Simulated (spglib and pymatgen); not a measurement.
**AgPdO2: a form to analyse**

The cell below is in an arbitrary setting: basis, origin, orientation and order of atoms are not standard.

```yaml
crystal:
  lattice:
    - [2.88684, 1.57283, -5.43471]
    - [6.06302, -3.66509, -8.61173]
    - [-2.65872, 0.84221, -1.16853]
  atoms:
    - { symbol: Ag, position: [0.93819, 0.98704, 0.58968] }
    - { symbol: Ag, position: [0.43819, 0.98704, 0.58968] }
    - { symbol: O, position: [0.10556, 0.58350, 0.68614] }
    - { symbol: O, position: [0.31832, 0.24834, 0.85098] }
    - { symbol: O, position: [0.77082, 0.39058, 0.49322] }
    - { symbol: O, position: [0.55806, 0.72574, 0.32838] }
    - { symbol: Pd, position: [0.43819, 0.48704, 0.08968] }
    - { symbol: Pd, position: [0.93819, 0.48704, 0.58968] }
```

Task: Determine the space group and list the independent atoms.

Result: Monoclinic, point group 2/m, Pearson symbol mP8; the primitive cell holds 8 atoms. Sites, in one of the equivalent choices of origin:

Space group P2/m (No. 10); a = 6.203 Å, b = 3.024 Å, c = 6.352 Å, α = 90.00°, β = 117.51°, γ = 90.00°

```tsv
atom	site	symmetry	x	y	z
Ag	1d	2/m	0.5000	0.0000	0.0000
Ag	1g	2/m	0.5000	0.0000	0.5000
Pd	1f	2/m	0.0000	0.5000	0.5000
Pd	1a	2/m	0.0000	0.0000	0.0000
O	2n	m	0.0965	0.5000	0.2362
O	2m	m	0.2387	0.0000	0.6414
```

The structure is the DFT-relaxed one (GGA, GGA+U or r2SCAN) of Materials Project entry mp-997038. (spglib and pymatgen; tolerance 0.01 Å.)
